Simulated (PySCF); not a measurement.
Gas-phase reaction: C3H8 ⇌ C3H4 (propyne) + 4 H

Computed with PySCF and rigid-rotor harmonic-oscillator thermochemistry at 1 bar. Table values come from the NASA 1993 polynomials. † marks an energy on the PBE0/def2-TZVP geometry and frequencies; other levels use their own. 6-31G* has spherical d functions here. Open shells (unrestricted): H (multiplicity 2); the rest are closed-shell singlets. B3LYP is the form with VWN-RPA correlation.

| level | ΔH°(298 K), kJ |
|---|---|
| table | 1161.2 |
| B3LYP/6-31G* | 1184.0 |
| HF/6-31G* | (withheld) |
| PBE0/def2-SVP† | 1162.0 |
| PBE0/def2-TZVP | (withheld) |
| LDA/def2-TZVP† | 1262.3 |
| ωB97X-V/def2-TZVP† | (withheld) |

Task: What belongs in the gaps?

Result: 
- HF/6-31G*, ΔH°(298 K), kJ: 957.7
- PBE0/def2-TZVP, ΔH°(298 K), kJ: 1151.4
- ωB97X-V/def2-TZVP†, ΔH°(298 K), kJ: 1172.8
